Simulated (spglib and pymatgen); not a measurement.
Space group P321 (No. 150); a = b = 8.818 Å, c = 4.796 Å, α = β = 90.00°, γ = 120.00°

```json
[
 {"atom": "Li", "site": "3f", "symmetry": ".2.", "x": "0.7016", "y": "0.7016", "z": "0.5000"},
 {"atom": "Mn", "site": "3e", "symmetry": ".2.", "x": "0.0000", "y": "0.6394", "z": "0.0000"},
 {"atom": "Ga", "site": "1a", "symmetry": "32.", "x": "0.0000", "y": "0.0000", "z": "0.0000"},
 {"atom": "Ga", "site": "2d", "symmetry": "3..", "x": "0.6667", "y": "0.3333", "z": "0.4969"},
 {"atom": "F", "site": "6g", "symmetry": "1", "x": "0.2102", "y": "0.1111", "z": "0.2221"},
 {"atom": "F", "site": "6g", "symmetry": "1", "x": "0.5465", "y": "0.1255", "z": "0.2711"},
 {"atom": "F", "site": "6g", "symmetry": "1", "x": "0.2329", "y": "0.4565", "z": "0.2819"}
]
```

**Question.** Expand the sites to the full conventional cell.

**Answer.** 27 atoms, in fractional coordinates:

| atom | x | y | z |
|---|---|---|---|
| Li | 0.0000 | 0.2984 | 0.5000 |
| Li | 0.2984 | 0.0000 | 0.5000 |
| Li | 0.7016 | 0.7016 | 0.5000 |
| Mn | 0.0000 | 0.6394 | 0.0000 |
| Mn | 0.3606 | 0.3606 | 0.0000 |
| Mn | 0.6394 | 0.0000 | 0.0000 |
| Ga | 0.0000 | 0.0000 | 0.0000 |
| Ga | 0.3333 | 0.6667 | 0.5031 |
| Ga | 0.6667 | 0.3333 | 0.4969 |
| F | 0.0991 | 0.8889 | 0.7779 |
| F | 0.1111 | 0.2102 | 0.7779 |
| F | 0.2102 | 0.1111 | 0.2221 |
| F | 0.7898 | 0.9009 | 0.7779 |
| F | 0.8889 | 0.0991 | 0.2221 |
| F | 0.9009 | 0.7898 | 0.2221 |
| F | 0.1255 | 0.5465 | 0.7289 |
| F | 0.4210 | 0.8745 | 0.7289 |
| F | 0.4535 | 0.5790 | 0.7289 |
| F | 0.5465 | 0.1255 | 0.2711 |
| F | 0.5790 | 0.4535 | 0.2711 |
| F | 0.8745 | 0.4210 | 0.2711 |
| F | 0.2236 | 0.7671 | 0.2819 |
| F | 0.2329 | 0.4565 | 0.2819 |
| F | 0.4565 | 0.2329 | 0.7181 |
| F | 0.5435 | 0.7764 | 0.2819 |
| F | 0.7671 | 0.2236 | 0.7181 |
| F | 0.7764 | 0.5435 | 0.7181 |

The structure is the DFT-relaxed one (GGA, GGA+U or r2SCAN) of Materials Project entry mp-504460. By spglib and pymatgen, symprec 0.01 Å.
